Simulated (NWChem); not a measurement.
```json
[
 {"": "A", "SMILES": "C1=CO[SiH2]O1", "formula": "C2H4O2Si", "geometry optimised at": "PBE0/def2-SVP"},
 {"": "B", "SMILES": "N#CC1=CO[SiH2]1", "formula": "C3H3NOSi", "geometry optimised at": "PBE0/def2-SVP"},
 {"": "C", "SMILES": "O[Si@@H]1C=CO1", "formula": "C2H4O2Si", "geometry optimised at": "PBE0/def2-SVP"},
 {"": "D", "SMILES": "C#C[SiH2]OC#N", "formula": "C3H3NOSi", "geometry optimised at": "PBE0/def2-SVP"}
]
```

### Question
Rank by dipole moment, lowest first, as NWChem gives it at PBE/def2-TZVP. Flexible species stand in one conformer each, which need not be the lowest.

### Answer
A (0.09 D), C (1.66 D), B (4.08 D), D (4.91 D)
